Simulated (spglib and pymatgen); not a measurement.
**TaTe$_{4}$I: one structure**

An unreduced description of a crystal follows.

```
CELL_PARAMETERS angstrom
      6.46970   -11.95934     7.73703
      6.77226     0.00000     0.00000
     -1.55261     7.92867     0.00000
ATOMIC_POSITIONS crystal
  I  0.30152 0.11451 0.43051
  I  0.43682 0.47205 0.36203
  Ta 0.86849 0.04356 0.39643
  Ta 0.86985 0.54300 0.39611
  Te 0.05997 0.62609 0.45826
  Te 0.57073 0.47824 0.95528
  Te 0.80093 0.40213 0.57746
  Te 0.16761 0.10832 0.83726
  Te 0.67837 0.96047 0.33428
  Te 0.04448 0.73984 0.89640
  Te 0.93741 0.18443 0.21508
  Te 0.69386 0.84672 0.89614
```

Problem. Determine the space group and list the independent atoms.

Solution. Triclinic, point group -1, Pearson symbol aP12; the primitive cell holds 12 atoms. Sites, in one of the equivalent choices of origin:

Space group P-1 (No. 2); a = 6.7723 Å, b = 8.0793 Å, c = 8.9191 Å, α = 113.80°, β = 102.01°, γ = 101.08°

```tsv
atom	site	symmetry	x	y	z
Ta	2i	1	0.2496	0.0008	0.9993
Te	2i	1	0.1219	0.3248	0.1753
Te	2i	1	0.0236	0.8712	0.1908
Te	2i	1	0.6135	0.1426	0.2984
Te	2i	1	0.4594	0.7506	0.0682
I	2i	1	0.2464	0.3981	0.5676
```

The structure is the DFT-relaxed one (GGA, GGA+U or r2SCAN) of Materials Project entry mp-28691. Worked out with spglib and pymatgen to 0.01 Å.
